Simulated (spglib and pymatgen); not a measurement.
**Ba4Zr3S10: a form to analyse**

This cell was written in a non-standard basis with a shifted origin.

```xyz
17
Lattice="6.5906 1.8993 -1.9847 -1.4894 -0.4787 -18.2475 -12.3664 0.1021 -15.2794" Properties=species:S:1:pos:R:3 pbc="T T T"
Ba    -3.4203    -0.0499    -9.0989
Ba    -2.3538     0.2345   -18.1287
Ba    -2.1543     0.3281    -4.5332
Ba    -1.0877     0.6124   -13.5630
S     -5.1420     1.2820   -19.9631
S     -8.4373     0.3323   -18.9707
S      2.3358     1.6004   -14.0930
S     -7.1033     0.7305   -14.1600
S      1.1113     1.2689    -5.6326
S      0.9712     1.1930   -19.0141
S     -3.8080     1.6802   -15.1523
S     -6.4760     0.8838   -24.7738
S     -9.7712    -0.0659   -23.7814
S     -0.2533     0.8615   -10.5537
Zr     0.4156     1.0612    -8.1415
Zr     0.2965     0.9916   -21.4471
Zr     1.6669     1.4007   -16.5052
```

Task: Find the space group, the conventional cell and the occupied Wyckoff positions.

Result: Tetragonal, point group 4/mmm, Pearson symbol tI34; the primitive cell holds 17 atoms. Sites, in one of the equivalent choices of origin:

Space group I4/mmm (No. 139); a = b = 5.049 Å, c = 35.926 Å, α = β = γ = 90.00°

| atom | site | symmetry | x | y | z |
|---|---|---|---|---|---|
| Ba | 4e | 4mm | 0.0000 | 0.0000 | 0.4326 |
| Ba | 4e | 4mm | 0.0000 | 0.0000 | 0.3003 |
| Zr | 2a | 4/mmm | 0.0000 | 0.0000 | 0.0000 |
| Zr | 4e | 4mm | 0.0000 | 0.0000 | 0.1432 |
| S | 8g | 2mm. | 0.0000 | 0.5000 | 0.1394 |
| S | 4c | mmm. | 0.0000 | 0.5000 | 0.0000 |
| S | 4e | 4mm | 0.0000 | 0.0000 | 0.2131 |
| S | 4e | 4mm | 0.0000 | 0.0000 | 0.0705 |

Structure: Materials Project mp-14883, relaxed with DFT. Worked out with spglib and pymatgen to 0.01 Å.
